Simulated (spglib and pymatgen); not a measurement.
Space group Pnma (No. 62); a = 7.256 Å, b = 5.365 Å, c = 9.940 Å, α = 90.00°, β = 90.00°, γ = 90.00°

| atom | site | symmetry | x | y | z |
|---|---|---|---|---|---|
| Ca | 4c | .m. | 0.0340 | 0.2500 | 0.2992 |
| Ca | 4c | .m. | 0.1726 | 0.2500 | 0.9336 |
| In | 4c | .m. | 0.2255 | 0.2500 | 0.6114 |

Task: Which lines does a powder of this crystal give with Co Kα radiation (λ = 1.79026 Å)?

Result: Simulated powder pattern, Co Kα, λ = 1.79026 Å (kinematic, ideal powder, no thermal factors, no anomalous dispersion; the 30 strongest lines at most, above 1 %, up to 2θ = 90°):

```json
[
 {"2θ (°)": "21.86", "d (Å)": "4.721", "I/Imax (%)": "33", "hkl": "(011)"},
 {"2θ (°)": "25.22", "d (Å)": "4.100", "I/Imax (%)": "57", "hkl": "(102)"},
 {"2θ (°)": "26.15", "d (Å)": "3.957", "I/Imax (%)": "51", "hkl": "(111)"},
 {"2θ (°)": "28.57", "d (Å)": "3.628", "I/Imax (%)": "31", "hkl": "(200)"},
 {"2θ (°)": "34.55", "d (Å)": "3.014", "I/Imax (%)": "9.6", "hkl": "(103)"},
 {"2θ (°)": "34.66", "d (Å)": "3.005", "I/Imax (%)": "31", "hkl": "(210)"},
 {"2θ (°)": "35.57", "d (Å)": "2.930", "I/Imax (%)": "17", "hkl": "(202)"},
 {"2θ (°)": "36.26", "d (Å)": "2.877", "I/Imax (%)": "100", "hkl": "(211)"},
 {"2θ (°)": "37.03", "d (Å)": "2.819", "I/Imax (%)": "94", "hkl": "(013)"},
 {"2θ (°)": "38.99", "d (Å)": "2.682", "I/Imax (%)": "60", "hkl": "(020)"},
 {"2θ (°)": "39.83", "d (Å)": "2.628", "I/Imax (%)": "33", "hkl": "(113)"},
 {"2θ (°)": "42.23", "d (Å)": "2.485", "I/Imax (%)": "12", "hkl": "(004)"},
 {"2θ (°)": "42.92", "d (Å)": "2.447", "I/Imax (%)": "12", "hkl": "(203)"},
 {"2θ (°)": "47.00", "d (Å)": "2.245", "I/Imax (%)": "23", "hkl": "(122)"},
 {"2θ (°)": "47.42", "d (Å)": "2.226", "I/Imax (%)": "31", "hkl": "(213)"},
 {"2θ (°)": "48.61", "d (Å)": "2.175", "I/Imax (%)": "20", "hkl": "(302)"},
 {"2θ (°)": "49.04", "d (Å)": "2.157", "I/Imax (%)": "14", "hkl": "(220)"},
 {"2θ (°)": "49.14", "d (Å)": "2.153", "I/Imax (%)": "14", "hkl": "(311)"},
 {"2θ (°)": "51.77", "d (Å)": "2.050", "I/Imax (%)": "19", "hkl": "(204)"},
 {"2θ (°)": "53.79", "d (Å)": "1.979", "I/Imax (%)": "9.8", "hkl": "(222)"},
 {"2θ (°)": "58.82", "d (Å)": "1.823", "I/Imax (%)": "9.0", "hkl": "(024)"},
 {"2θ (°)": "59.36", "d (Å)": "1.808", "I/Imax (%)": "9.1", "hkl": "(223)"},
 {"2θ (°)": "59.44", "d (Å)": "1.806", "I/Imax (%)": "12", "hkl": "(115)"},
 {"2θ (°)": "63.99", "d (Å)": "1.689", "I/Imax (%)": "18", "hkl": "(322)"},
 {"2θ (°)": "66.67", "d (Å)": "1.629", "I/Imax (%)": "17", "hkl": "(224)"},
 {"2θ (°)": "67.31", "d (Å)": "1.615", "I/Imax (%)": "10.0", "hkl": "(106)"},
 {"2θ (°)": "68.84", "d (Å)": "1.584", "I/Imax (%)": "15", "hkl": "(231)"},
 {"2θ (°)": "69.33", "d (Å)": "1.574", "I/Imax (%)": "14", "hkl": "(033)"},
 {"2θ (°)": "74.64", "d (Å)": "1.477", "I/Imax (%)": "13", "hkl": "(315)"},
 {"2θ (°)": "80.62", "d (Å)": "1.384", "I/Imax (%)": "12", "hkl": "(126)"}
]
```

Structure: Materials Project mp-20669, relaxed with DFT. Analysis: spglib and pymatgen, 0.01 Å.
